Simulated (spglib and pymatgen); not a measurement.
Space group Ia-3 (No. 206); a = b = c = 11.3602 Å, α = β = γ = 90.00°

```csv
atom,site,symmetry,x,y,z
La,24d,2..,0.0000,0.2500,0.4715
La,8b,.-3.,0.2500,0.2500,0.2500
O,48e,1,0.1105,0.3521,0.1218
```

Task: Which lines does a powder of this crystal give with Cu Kα radiation (λ = 1.54184 Å)?

Result: Simulated powder pattern, Cu Kα, λ = 1.54184 Å (kinematic, ideal powder, no thermal factors, no anomalous dispersion; the 30 strongest lines at most, above 1 %, up to 2θ = 90°):

| 2θ (°) | d (Å) | I/Imax (%) | hkl |
|---|---|---|---|
| 19.14 | 4.638 | 8.4 | (211) |
| 27.19 | 3.279 | 100 | (222) |
| 31.50 | 2.840 | 33 | (400) |
| 33.47 | 2.678 | 4.6 | (411) |
| 37.12 | 2.422 | 3.4 | (332) |
| 40.49 | 2.228 | 6.7 | (413)+(431) |
| 43.64 | 2.074 | 1.8 | (512)+(521) |
| 45.15 | 2.008 | 43 | (440) |
| 46.62 | 1.948 | 1.9 | (433) |
| 49.46 | 1.843 | 4.4 | (611)+(532) |
| 52.18 | 1.753 | 3.3 | (514)+(541) |
| 53.51 | 1.713 | 35 | (622) |
| 54.81 | 1.675 | 5.6 | (613)+(631) |
| 56.09 | 1.640 | 6.9 | (444) |
| 57.35 | 1.607 | 2.0 | (543)+(534) |
| 59.82 | 1.546 | 2.7 | (633)+(721) |
| 64.60 | 1.443 | 2.4 | (615)+(651) |
| 65.76 | 1.420 | 5.2 | (800) |
| 66.91 | 1.398 | 3.6 | (811)+(714) |
| 69.19 | 1.358 | 2.1 | (653)+(635) |
| 71.43 | 1.321 | 3.6 | (831)+(813) |
| 72.54 | 1.303 | 11 | (662) |
| 74.74 | 1.270 | 7.6 | (804)+(840) |
| 78.00 | 1.225 | 2.3 | (655)+(716) |
| 80.15 | 1.197 | 2.6 | (815)+(851) |
| 82.29 | 1.172 | 2.3 | (763)+(736) |
| 83.35 | 1.159 | 7.7 | (844) |
| 84.41 | 1.148 | 2.5 | (853)+(835) |
| 87.59 | 1.114 | 2.7 | (826)+(10 2 0) |
| 89.70 | 1.093 | 7.0 | (10 2 2)+(666) |

Structure: Materials Project mp-2292, relaxed with DFT. Worked out with spglib and pymatgen to 0.01 Å.
